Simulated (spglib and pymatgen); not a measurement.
Tl9Pd13: a form to analyse

```
CELL_PARAMETERS angstrom
      9.07017     0.00000     0.00000
     -4.53509     7.85500     0.00000
      0.00000     0.00000     5.72252
ATOMIC_POSITIONS crystal
  Tl 0.00000 0.00000 0.50000
  Tl 0.33333 0.66667 0.74882
  Tl 0.66667 0.33333 0.25118
  Tl 0.19267 0.80733 0.24622
  Tl 0.80733 0.19267 0.75378
  Tl 0.19267 0.38534 0.24622
  Tl 0.80733 0.61466 0.75378
  Tl 0.61466 0.80733 0.24622
  Tl 0.38534 0.19267 0.75378
  Pd 0.00000 0.00000 0.00000
  Pd 0.50000 0.00000 0.00000
  Pd 0.00000 0.50000 0.00000
  Pd 0.50000 0.50000 0.00000
  Pd 0.50000 0.00000 0.50000
  Pd 0.00000 0.50000 0.50000
  Pd 0.50000 0.50000 0.50000
  Pd 0.15919 0.84081 0.75255
  Pd 0.84081 0.15919 0.24745
  Pd 0.15919 0.31838 0.75255
  Pd 0.84081 0.68162 0.24745
  Pd 0.68162 0.84081 0.75255
  Pd 0.31838 0.15919 0.24745
```

**Question.** Write the same structure as an XYZ file.

**Answer.** 
```xyz
22
Lattice="9.0702 0.0000 0.0000 -4.5351 7.8550 0.0000 0.0000 0.0000 5.7225" Properties=species:S:1:pos:R:3 pbc="T T T"
Tl     0.0000     0.0000     2.8613
Tl     0.0000     5.2367     4.2851
Tl     4.5351     2.6183     1.4374
Tl    -1.9138     6.3416     1.4090
Tl     6.4488     1.5134     4.3135
Tl     0.0000     3.0268     1.4090
Tl     4.5351     4.8282     4.3135
Tl     1.9138     6.3416     1.4090
Tl     2.6213     1.5134     4.3135
Pd     0.0000     0.0000     0.0000
Pd     4.5351     0.0000     0.0000
Pd    -2.2675     3.9275     0.0000
Pd     2.2675     3.9275     0.0000
Pd     4.5351     0.0000     2.8613
Pd    -2.2675     3.9275     2.8613
Pd     2.2675     3.9275     2.8613
Pd    -2.3693     6.6046     4.3065
Pd     6.9043     1.2504     1.4160
Pd     0.0000     2.5009     4.3065
Pd     4.5351     5.3541     1.4160
Pd     2.3693     6.6046     4.3065
Pd     2.1658     1.2504     1.4160
```

Structure: Materials Project mp-1297, relaxed with DFT. By spglib and pymatgen, symprec 0.01 Å.
